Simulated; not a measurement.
**CeSnO3 in P4bm, a phase reached by a soft mode: following an unstable mode**

Wanted: the energy along a soft mode of CeSnO3 in P4bm, a phase reached by a soft mode and the structure at the end.

Calculated with an electronic-structure code; DFT PBEsol, scalar-relativistic, plane waves, PAW; PAW set soft_1.

The structure was built from a prototype and need not be the compound's stable phase.

## Step 1: Starting point

Symmetry: P4bm, No. 100, tetragonal system. Conventional cell: a = 6.047 Å, b = 6.047 Å, c = 4.442 Å, α = 90.00°, β = 90.00°, γ = 90.00°. Nearest to Sn lie 2 O at 2.13 Å. Nearest to Ce lie 6 O at 2.14 to 2.30 Å. Nearest to O lie 1 Sn at 2.13 Å and 2 Ce at 2.26 Å. O has 2 Ce at 2.14 to 2.30 Å nearest. Farther neighbours and most contacts between anions are not listed.

## Step 2: Modes at Γ

This phase was reached earlier by freezing in an unstable mode of a structure of higher symmetry and relaxing. Its zone-centre modes can show that it is still unstable.

File input.yaml:

```yaml
crystal:
  lattice:
    - [6.0471053442, 0.0, 0.0]
    - [0.0, 6.0471053442, 0.0]
    - [0.0, 0.0, 4.4418875153]
  atoms:
    - { symbol: Sn, position: [0.5, 0.0, 0.9385525545] }
    - { symbol: Sn, position: [0.0, 0.5, 0.9385525545] }
    - { symbol: Ce, position: [0.0, 0.0, 0.5152696319] }
    - { symbol: Ce, position: [0.5, 0.5, 0.5152696319] }
    - { symbol: O, position: [0.323156156, 0.823156156, 0.6022290602] }
    - { symbol: O, position: [0.676843844, 0.176843844, 0.6022290602] }
    - { symbol: O, position: [0.176843844, 0.323156156, 0.6022290602] }
    - { symbol: O, position: [0.823156156, 0.676843844, 0.6022290602] }
    - { symbol: O, position: [0.0, 0.0, 0.0331553406] }
    - { symbol: O, position: [0.5, 0.5, 0.0331553406] }
kpoints:
  mp_grid: { grid: [6, 6, 6] }
hamiltonian:
  xc: pbesol
  pseudopotentials: { kind: paw, paw: { folder: soft_1 }, xc_functional: pbe }
scf:
  occupations: { method: fixed }
output:
  eigenvalues: true
phonons:
  method: dfpt
  dielectric: true
  rigid_motions: translations
```

Command:

```bash
> dft run input.yaml --threads 8 --pin off --max-ram 16384MiB --backend cpu --events-out ev --progress --plain --runs-dir out
```

Numbers of over 12 decimals in the logs are rounded to 6 here.

Log:

```text
Engine: dft, x86_64-unknown-linux-gnu
Pseudopotentials: kind: paw
Pseudopotential: Sn, paw, valence charge 14, recommended cutoff 420 eV (normal), soft_1/Sn.paw
Pseudopotential: Ce, paw, valence charge 12, recommended cutoff 420 eV (normal), soft_1/Ce.paw
Pseudopotential: O, paw, valence charge 6, recommended cutoff 420 eV (normal), soft_1/O.paw
Functional definition: PBEsol
  exchange = pbesol_x
  correlation = pbesol_c
Crystal: 10 atoms, lattice volume = 162.429 Å³
Basis set: ecut = 420 eV, 3195 PW (Γ), exchange–correlation on 96×96×60 points (8 copies of the dense FFT grid, shifted against one another)
Bands: 54, of which v1, the nominal top of the filled ones, is band 44 counted from 1 (43 counted from 0)
Symmetry: 8 space group operations
k-points: 112 of 216 (irreducible under 1 space group operation, time reversal used)
Non-local potential: Sn, projectors of the file, l = 0: 2, l = 1: 2, l = 2: 2, l = 3: 1
Non-local potential: Ce, projectors of the file, l = 0: 3, l = 1: 2, l = 2: 2, l = 3: 3
Non-local potential: O, projectors of the file, l = 0: 2, l = 1: 2, l = 2: 1
PAW form: soft (Blöchl's): semilocal exchange-correlation on the pseudo side does not see the compensation charge
PAW frozen core: Sn, regenerated for the run's functional, and the local potential with it (the file was generated under x = pbe(κ = 0.804, μ = 0.219515), c = pbe(β = 0.066725))
PAW frozen core: Ce, regenerated for the run's functional, and the local potential with it (the file was generated under x = pbe(κ = 0.804, μ = 0.219515), c = pbe(β = 0.066725))
PAW frozen core: O, regenerated for the run's functional, and the local potential with it (the file was generated under x = pbe(κ = 0.804, μ = 0.219515), c = pbe(β = 0.066725))
PAW one-centre angular grid: Sn, 590 points (default); XC on 64 Gauss nodes
PAW one-centre angular grid: Ce, 590 points (default); XC on 64 Gauss nodes
PAW one-centre angular grid: O, 110 points (default); XC on 64 Gauss nodes
Initial density: superposition of atomic densities (chi_scale 0.1, normalization cell, long waves kept (reshape's long-wave potential 0.00 eV rms))
Initial wavefunctions: pseudopotential atomic-orbital guess
Functional: x = pbesol(κ = 0.804, μ = 0.123457), c = pbesol(β = 0.046)
SCF iter   1: F=—  HF=-28246.311905 eV  |F-HF|=—  |Δ(HF+E_count)|=         —  Δρ=1.22e-1  dr2=4.07e1  ethr=3.10e-3  ⟨swp⟩=3.0  Hψ=20926  notcnv=0  defer=247
preconditioner: auto → Resta (q_TF=auto, 2.463 Å⁻¹)  ε∞=6.7  [insulator: Δε(μ)=0.000 eV  Ē_g=11.145 eV  n_scr=38 (ndim 8)  ℏωp=26.7 eV  f_vac=0.000  ε∞_Penn≈6.7]
SCF iter   2: F=—  HF=-28250.769728 eV  |F-HF|=—  |Δ(HF+E_count)|=    4.46e0  Δρ=1.26e-1  dr2=2.65e1  ethr=3.10e-3  ⟨swp⟩=4.7  Hψ=16740  notcnv=0  defer=878
SCF iter   3: F=—  HF=-28244.677722 eV  |F-HF|=—  |Δ(HF+E_count)|=    6.09e0  Δρ=6.30e-2  dr2=6.00e0  ethr=3.10e-3  ⟨swp⟩=4.6  Hψ=16901  notcnv=0  defer=697
SCF iter   4: F=—  HF=-28243.674445 eV  |F-HF|=—  |Δ(HF+E_count)|=    1.00e0  Δρ=3.65e-2  dr2=4.13e0  ethr=3.10e-3  ⟨swp⟩=4.6  Hψ=18193  notcnv=0  defer=432
SCF iter   5: F=—  HF=-28243.663237 eV  |F-HF|=—  |Δ(HF+E_count)|=   1.12e-2  Δρ=4.88e-2  dr2=5.66e0  ethr=3.10e-3  ⟨swp⟩=2.0  Hψ=7162  notcnv=0  defer=323
SCF iter   6: F=—  HF=-28243.172459 eV  |F-HF|=—  |Δ(HF+E_count)|=   4.91e-1  Δρ=7.68e-3  dr2=9.02e-2  ethr=3.10e-3  ⟨swp⟩=2.9  Hψ=8433  notcnv=0  defer=351
SCF iter   7: F=—  HF=-28243.164026 eV  |F-HF|=—  |Δ(HF+E_count)|=   8.43e-3  Δρ=5.18e-3  dr2=4.84e-2  ethr=1.03e-4  ⟨swp⟩=3.5  Hψ=9125  notcnv=0  defer=839
SCF iter   8: F=—  HF=-28243.164709 eV  |F-HF|=—  |Δ(HF+E_count)|=   6.83e-4  Δρ=5.36e-3  dr2=5.87e-2  ethr=5.50e-5  ⟨swp⟩=4.1  Hψ=12288  notcnv=0  defer=868
SCF iter   9: F=—  HF=-28243.158208 eV  |F-HF|=—  |Δ(HF+E_count)|=   6.50e-3  Δρ=1.91e-3  dr2=7.63e-3  ethr=5.50e-5  ⟨swp⟩=2.8  Hψ=7350  notcnv=0  defer=783
SCF iter  10: F=—  HF=-28243.157214 eV  |F-HF|=—  |Δ(HF+E_count)|=   9.94e-4  Δρ=3.64e-4  dr2=2.87e-4  ethr=8.67e-6  ⟨swp⟩=3.3  Hψ=7498  notcnv=0  defer=886
[...]
SCF iter  14: F=—  HF=-28243.157192 eV  |F-HF|=—  |Δ(HF+E_count)|=   1.78e-9  Δρ=3.15e-6  dr2=1.56e-8  ethr=1.56e-11  ⟨swp⟩=2.0  Hψ=9380  notcnv=0  defer=351
SCF iter  15: F=—  HF=-28243.157192 eV  |F-HF|=—  |Δ(HF+E_count)|=   1.72e-9  Δρ=4.60e-7  dr2=3.55e-10  ethr=1.56e-11  ⟨swp⟩=2.0  Hψ=7810  notcnv=0  defer=351
SCF iter  16: F=-28243.157192 eV  HF=-28243.157192 eV  |F-HF|=3.64e-12  |Δ(HF+E_count)|=  2.18e-11  Δρ=8.29e-8  dr2=1.16e-11  ethr=1.00e-12  ⟨swp⟩=18.3  Hψ=44526  notcnv=0
SCF 1 converged in 16 iterations: F = -28243.157192 eV  dr2 = 1.16e-11
  greatest PAW one-centre occupation: 0.993 electrons in one spin orbital (limit 2), on the Sn atom at site 1 (counted from 0), in its partial waves of l = 2
DFPT response loops at Γ: preconditioner auto → Resta (q_TF=auto, 2.463 Å⁻¹)  ε∞=6.8 (no band partly filled); β = 1.00, the filter's whole step (`scf.mixing.beta` (0.50) is not read by the response loops at its default; to damp them type it under 1.00, their step now; it binds the ground state too); Broyden in place of MSR1
── the response to a field inside a basis, on 6×6×6 k-points: an SCF that follows is theirs, and a resumed run solves both again ──
Bands: 45, of which v1, the nominal top of the filled ones, is band 44 counted from 1 (43 counted from 0)
k-points: 18 of 216 (time reversal used)
Initial density: handed on by an earlier stage of this run
Initial wavefunctions: pseudopotential atomic-orbital guess (no wavefunctions were taken with the density)
Eigensolver: Dense (18 Hₖ)
SCF iter   1: F=—  HF=-28242.734309 eV  |F-HF|=—  |Δ(HF+E_count)|=         —  Δρ=6.03e-4  dr2=1.96e-4  ethr=1.00e-1
preconditioner: auto → Resta (q_TF=auto, 2.463 Å⁻¹)  ε∞=5.9  [insulator: Δε(μ)=1.404 eV  Ē_g=12.106 eV  n_scr=38 (ndim 8)  ℏωp=26.7 eV  f_vac=0.005  ε∞_Penn≈5.9]
SCF iter   2: F=—  HF=-28242.734374 eV  |F-HF|=—  |Δ(HF+E_count)|=   6.49e-5  Δρ=3.89e-4  dr2=1.36e-4  ethr=2.22e-7
SCF iter   3: F=—  HF=-28242.734422 eV  |F-HF|=—  |Δ(HF+E_count)|=   4.74e-5  Δρ=2.94e-4  dr2=1.76e-4  ethr=1.55e-7
SCF iter   4: F=—  HF=-28242.734405 eV  |F-HF|=—  |Δ(HF+E_count)|=   1.63e-5  Δρ=1.10e-4  dr2=1.65e-5  ethr=1.55e-7
SCF iter   5: F=—  HF=-28242.734404 eV  |F-HF|=—  |Δ(HF+E_count)|=   8.98e-7  Δρ=2.36e-5  dr2=1.02e-6  ethr=1.88e-8
SCF iter   6: F=—  HF=-28242.734405 eV  |F-HF|=—  |Δ(HF+E_count)|=   3.61e-7  Δρ=2.37e-5  dr2=9.38e-7  ethr=1.15e-9
SCF iter   7: F=-28242.734405 eV  HF=-28242.734405 eV  |F-HF|=6.36e-9  |Δ(HF+E_count)|=   9.40e-8  Δρ=4.08e-6  dr2=3.08e-8  ethr=1.07e-9
SCF 1 converged in 7 iterations: F = -28242.734405 eV  dr2 = 3.08e-8
  greatest PAW one-centre occupation: 0.993 electrons in one spin orbital (limit 2), on the Sn atom at site 0 (counted from 0), in its partial waves of l = 2
DFPT response loops at Γ: preconditioner auto → Resta (q_TF=auto, 2.463 Å⁻¹)  ε∞=6.5 (no band partly filled); β = 1.00, the filter's whole step (`scf.mixing.beta` (0.50) is not read by the response loops at its default; to damp them type it under 1.00, their step now; it binds the ground state too); Broyden in place of MSR1
SCF converged after 16 iterations
Free energy (F): -28243.157192 eV
Harris-Foulkes:  -28243.157192 eV  (|F-HF|=3.64e-12)
Internal energy: -28243.157192 eV  (E = F + TS)
E sigma→0 (E₀):  -28243.157192 eV
Fermi energy:    8.825765 eV
--- Per-component energies (eV) ---
  E_band       = -257.205694
  E_kinetic    = 1819.948464
  E_local      = -5004.176060  (includes V_loc(G=0)·N_el)
  E_nonlocal   = 811.057851
  E_hartree    = 2117.556471
  E_xc         = -968.365889
  E_vxc        = -1052.161599  (∫ρ·V_xc dr)
  E_paw        = -20497.166396  (= ΣΔE_a)
  E_vpaw       = -1066.992461  (= ΣTr[D̂ρ^β])
  E_aug_tail   = 0.005110  (compensation charges beyond the density's cutoff)
  E_ewald      = -6523.249850
  E_core_change = 1.233106  (= ΣΔE_core)
  E_smearing   = -0.000000  (= −TS)
  E_closure    = 0.000000  (closes the sum)
  Σ components = -28243.157192   (vs F -28243.157192, Δ=0.00e0)
--- Band table (eV; the first three rows and the last of 112) ---
  k-point 0: bands = [... 40 lower, 7.0700, 7.4441, 7.9924, 8.0329, 10.1866, 10.2314, 10.2314, 10.2403, ... 6 higher]
  k-point 1: bands = [... 40 lower, 7.3832, 7.4545, 7.6086, 7.6408, 10.2094, 10.2367, 10.2384, 10.2384, ... 6 higher]
  k-point 2: bands = [... 40 lower, 7.6793, 7.6793, 7.7811, 8.3339, 10.2295, 10.2460, 10.2460, 10.2530, ... 6 higher]
  k-point 111: bands = [... 40 lower, 7.8138, 7.8138, 8.7161, 8.7161, 10.1127, 10.1127, 10.3063, 10.3063, ... 6 higher]
--- Phonons (Γ-DFPT): 8 representative perturbations + reference, on 112 of 216 k-points (Σ response iterations 32) ---
  k mesh reduced under 1 symmetry operation, with k and −k counted as one. Each operation leaves every solved perturbation unchanged. A smaller set is not considered because the run solves the response to a homogeneous field
  ASR residual: 3.060e-5 → 0.000e0 eV/Å²; symmetrization residual: 5.220e-6 eV/Å²
  ASR residual per site (eV/Å²): 9.63e-6 9.63e-6 1.34e-5 1.34e-5 1.40e-5 1.40e-5 1.40e-5 1.40e-5 3.06e-5 3.06e-5
  Γ frequencies (cm⁻¹): -67.57 -67.57 -48.35 -48.35 0.00 0.00 0.00 50.68 50.68 93.92 98.39 147.97 156.56 156.56 193.77 198.82 198.82 236.43 236.43 248.72 359.71 359.71 361.88 363.71 364.45 394.04 394.04 423.30 447.28 587.49
  ε∞ (high-frequency dielectric tensor):
        7.203646     0.000000     0.000000
        0.000000     7.203646    -0.000000
        0.000000    -0.000000     7.755504
  softest optical mode at Γ: -67.57 cm⁻¹; the repairs (sum rule, projections) moved no ω² at Γ by more than (1.80 cm⁻¹)²
  Born effective charges Z* (e; rows j = field, columns β = displacement):
    site 0:
         3.18505    0.83259    0.00000
         0.83259    3.18505    0.00000
         0.00000    0.00000    2.95968
    site 1:
         3.18505   -0.83259    0.00000
        -0.83259    3.18505   -0.00000
         0.00000   -0.00000    2.95968
    site 2:
         5.29492    0.11266    0.00000
        -0.11266    5.29492   -0.00000
         0.00000   -0.00000    7.01169
    site 3:
         5.29492   -0.11266    0.00000
         0.11266    5.29492    0.00000
         0.00000   -0.00000    7.01169
    site 4:
        -3.23472    0.77677   -0.52878
         0.77677   -3.23472   -0.52878
        -0.44249   -0.44249   -2.22188
    site 5:
        -3.23472    0.77677    0.52878
         0.77677   -3.23472    0.52878
         0.44249    0.44249   -2.22188
    site 6:
        -3.23472   -0.77677    0.52878
        -0.77677   -3.23472   -0.52878
         0.44249   -0.44249   -2.22188
    site 7:
        -3.23472   -0.77677   -0.52878
        -0.77677   -3.23472    0.52878
        -0.44249    0.44249   -2.22188
    site 8:
        -2.01052   -0.20568   -0.00000
         0.20568   -2.01052    0.00000
        -0.00000    0.00000   -5.52760
    site 9:
        -2.01052    0.20568   -0.00000
        -0.20568   -2.01052   -0.00000
        -0.00000    0.00000   -5.52760
  Z* charge neutrality: 5.274e-3 e pre-enforcement
  solved inside a basis spanned on kpoints, on 6×6×6 k-points, its susceptibility summed on 6×6×10: ε∞ is read to err by 4.8e-2, Z* by 4.2e-2 e (field_mesh: kpoints solves on kpoints); Z* is corrected for what the basis lacks
  optical modes at Γ without the LO–TO term, one row a degenerate level:
      ω (cm⁻¹)  modes    IR ((D/Å)²/amu)
        -67.57      2             5.6307
        -48.35      2            16.8866
         50.68      2             9.2955
         93.92      1             0.0000
         98.39      1             0.0000
        147.97      1             7.6846
        156.56      2            17.9906
[...]
optical modes at Γ + LO–TO along q̂ = [1.0000, 0.0000, 0.0000]:
      ω (cm⁻¹)  modes    IR ((D/Å)²/amu)
[...]
optical modes at Γ + LO–TO along q̂ = [0.0000, 1.0000, 0.0000]:
      ω (cm⁻¹)  modes    IR ((D/Å)²/amu)
[...]
optical modes at Γ + LO–TO along q̂ = [0.0000, 0.0000, 1.0000]:
      ω (cm⁻¹)  modes    IR ((D/Å)²/amu)
[...]
198.82      2            17.9455
        236.43      2             0.0951
        238.53      1             3.1278
        248.72      1             0.0000
        359.71      2            86.2603
        363.71      1             0.0000
        364.45      1             0.0000
        394.04      2            27.2475
        422.97      1             0.0556
        447.28      1             0.0000
        586.79      1           135.1038
        587.49      1             0.0000
```

Wall time 3.2 min (8 threads of Intel Xeon 6975P-C (Granite Rapids), shared host); peak memory 4.5 GiB; 21 min of CPU time.

Reading the cycles: dr2 is the Hartree energy of the density residual (eV), the measure of convergence; HF is the Harris–Foulkes estimate of the energy, which meets the free energy F at convergence.

Numbers from this step:

```
gap on the k-mesh                                       : 1.287 eV
volume per atom                                         : 16.24 Å³
sum-rule residual before enforcement                    : 3.06e-5 eV/Å²
miss of the charge sum rule                             : 0.005274 e
estimated error of the dielectric tensor                : 0.04830
estimated error of the Born charges                     : 0.04230 e
point group                                             : 4mm
highest optical mode at the zone centre (no LO-TO term) : 587.5 cm⁻¹
lowest optical zone-centre mode                         : -67.57 cm⁻¹
mean high-frequency dielectric constant                 : 7.388
largest Born charge (third of the trace)                : 5.867 e
top of the zone-centre spectrum with the field          : 587.5 cm⁻¹
```

Without the LO-TO term. Patterns of degenerate modes are one choice out of their space. Modes at Γ, with each element's share of the kinetic energy (negative means imaginary):

```csv
mode,frequency (cm⁻¹),symmetry,Sn %,Ce %,O %
1,-67.6,E,29,1,70
2,-67.6,E,29,1,70
3,-48.4,E,68,8,24
4,-48.4,E,68,8,24
5,0.0,acoustic,39,46,16
6,0.0,acoustic,39,46,16
7,0.0,acoustic,39,46,16
8,50.7,E,25,16,58
9,50.7,E,25,16,58
10,93.9,A2,0,96,4
11,98.4,B2,84,0,16
12,148.0,A1,42,51,7
13,156.6,E,12,46,42
14,156.6,E,12,46,42
15,193.8,A1,11,1,88
16,198.8,E,2,34,63
17,198.8,E,2,34,63
18,236.4,E,19,44,37
19,236.4,E,19,44,37
20,248.7,B2,12,0,88
21,359.7,E,5,2,93
22,359.7,E,5,2,93
23,361.9,A1,4,2,94
24,363.7,B1,0,0,100
25,364.4,A2,0,3,97
26,394.0,E,1,3,96
27,394.0,E,1,3,96
28,423.3,A1,4,0,95
29,447.3,B2,3,0,97
30,587.5,A2,0,0,100
```

Displacements in mode 2 (-67.6 cm⁻¹), the largest set to 1:
```
Sn1  0.02  0.14  0.00
Sn2  0.23 -0.27  0.00
Ce3 -0.04  0.02  0.00
Ce4 -0.04  0.02  0.00
O5  -0.12 -0.01  0.13
O6  -0.12 -0.01 -0.13
O7  -0.22  0.18 -0.39
O8  -0.22  0.18  0.39
O9   0.26  1.00  0.00
O10 -0.65 -0.81  0.00
```

Displacements in mode 4 (-48.4 cm⁻¹), the largest set to 1:
```
Sn1  0.09 -0.35  0.00
Sn2  0.90  0.96  0.00
Ce3 -0.29  0.05  0.00
Ce4 -0.09 -0.28  0.00
O5  -0.69 -0.60  0.43
O6  -0.69 -0.60 -0.43
O7  -0.35 -0.05 -0.10
O8  -0.35 -0.05  0.10
O9  -0.89 -0.67  0.00
O10 -1.00 -0.50  0.00
```

Before it was imposed, the acoustic sum rule was missed by 3.1e-5 eV/Å² and the charge sum rule by 0.0053 e. Small misses are needed for a sound result but don't prove that mesh and cutoff are converged. The lowest optical mode is imaginary, 67.6i cm⁻¹, so the energy falls along it.

## Step 3: The mode frozen in, largest atomic shift 0 Å

The mode followed lies at Γ with frequency 67.6i cm⁻¹ and is 2-fold degenerate, the softest among the wavevectors solved. At small amplitude the distorted cell has space group no. 8 by a symmetry search on the positions. The undistorted cell that holds it gives the zero of energy on the same k mesh.

input.yaml, as its differences from that of step 2:

```diff
@@ -22,8 +22,6 @@
 scf:
-  occupations: { method: fixed }
+  occupations: { method: gaussian, width: 0.02 }
 output:
+  forces: true
+  stress: true
   eigenvalues: true
-phonons:
-  method: dfpt
-  dielectric: true
-  rigid_motions: translations
```

Log:

```text
band count auto-derived: 63 (N_el = 88.0; filled up to band 44; 54 by the electrons, moments and atoms)
[...]
Crystal: 10 atoms, lattice volume = 162.429 Å³
Basis set: ecut = 420 eV, 3195 PW (Γ), exchange–correlation on 90×90×60 points (8 copies of the dense FFT grid, shifted against one another)
[...]
k-point 0: bands = [... 40 lower, 7.0700, 7.4441, 7.9924, 8.0329, 10.1865, 10.2313, 10.2313, 10.2403, ... 15 higher]
  k-point 1: bands = [... 40 lower, 7.3832, 7.4545, 7.6086, 7.6408, 10.2094, 10.2366, 10.2384, 10.2384, ... 15 higher]
  k-point 2: bands = [... 40 lower, 7.6794, 7.6794, 7.7811, 8.3339, 10.2294, 10.2460, 10.2460, 10.2529, ... 15 higher]
  k-point 39: bands = [... 40 lower, 7.8139, 7.8139, 8.7161, 8.7161, 10.1126, 10.1126, 10.3063, 10.3063, ... 15 higher]
[key lines of the parts left out:]
SCF converged after 10 iterations
Free energy (F): -28243.157192 eV
Fermi energy:    9.469107 eV
P = ⅓ Tr σ = 0.0070 GPa (0.070 kbar)
```

The job ended after 4.5 s (8 threads; peak memory 0.89 GiB; 32 s of CPU time).

This step gave:

| Item | Value |
| --- | --- |
| pressure | 0.007005 GPa |
| energy from the undistorted cell | 0 meV/atom |

At this level the gap is 1.29 eV on the k-mesh of the self-consistent run, which can miss the band edges.

## Step 4: The mode frozen in, largest atomic shift 0.45 Å

The atoms are moved along the unstable eigenvector, the largest shift by 0.45 Å, with the cell fixed.

input.yaml, the sections that differ from step 3:

```yaml
crystal:
  lattice:
    - [6.0471053442, 0.0, 0.0]
    - [0.0, 6.0471053442, 0.0]
    - [0.0, 0.0, 4.4418875153]
  atoms:
    - { symbol: Sn, position: [0.4811374472, -0.0188625528, 0.9385525545] }
    - { symbol: Sn, position: [0.0046599637, 0.5046599637, 0.9385525545] }
    - { symbol: Ce, position: [0.0025425546, 0.002559978, 0.5152696319] }
    - { symbol: Ce, position: [0.502559978, 0.5025425546, 0.5152696319] }
    - { symbol: O, position: [0.3380891013, 0.8380891013, 0.5621501954] }
    - { symbol: O, position: [0.6917767893, 0.1917767893, 0.642307925] }
    - { symbol: O, position: [0.181205514, 0.327517826, 0.6022290602] }
    - { symbol: O, position: [0.827517826, 0.681205514, 0.6022290602] }
    - { symbol: O, position: [0.0624984453, -0.0403937019, 0.0331553406] }
    - { symbol: O, position: [0.4596062981, 0.5624984453, 0.0331553406] }
# kpoints, hamiltonian, scf, output: as in step 3
```

Log:

```text
[...]
Crystal: 10 atoms, lattice volume = 162.429 Å³
Basis set: ecut = 420 eV, 3195 PW (Γ), exchange–correlation on 90×90×60 points (8 copies of the dense FFT grid, shifted against one another)
Bands: 63, of which v1, the nominal top of the filled ones, is band 44 counted from 1 (43 counted from 0)
Symmetry: 2 space group operations
[...]
k-points: 68 of 216 (time reversal used)
[...]
k-point 0: bands = [... 40 lower, 7.1193, 7.9437, 8.0111, 8.3125, 10.0419, 10.0999, 10.1390, 10.1409, ... 15 higher]
  k-point 1: bands = [... 40 lower, 7.4876, 7.6893, 7.6928, 8.3203, 10.0697, 10.0977, 10.1433, 10.1443, ... 15 higher]
  k-point 2: bands = [... 40 lower, 7.5853, 7.6582, 8.2431, 8.4540, 10.0967, 10.1143, 10.1443, 10.1569, ... 15 higher]
  k-point 67: bands = [... 40 lower, 7.6899, 7.7097, 8.7153, 8.9922, 10.0618, 10.0896, 10.1689, 10.2317, ... 15 higher]
[key lines of the parts left out:]
SCF converged after 11 iterations
Free energy (F): -28243.210268 eV
Fermi energy:    9.527754 eV
P = ⅓ Tr σ = -1.2334 GPa (-12.334 kbar)
```

It took 6.8 s on 8 threads; peak memory 1 GiB; 49 s of CPU time.

Numbers from this step:

- pressure: -1.233 GPa
- gap on the k-mesh: 1.029 eV
- energy from the undistorted cell: -5.308 meV/atom

The energy, extrapolated to zero smearing, is -5.31 meV/atom against the undistorted cell.

The run ends at a pressure of -1.23 GPa, with forces up to 0.78 eV/Å.

(Part 1 of 3 ends here.)

[Logs are printed without paths, hosts, clocks, repeated set-up lines and the standing remarks that a program may print on its own settings, such as how far it seeks lower states.]

[Hosts, paths, dates, database ids (printed as entryN), source tags and the programs' standing remarks are cut or masked in the printed files.]
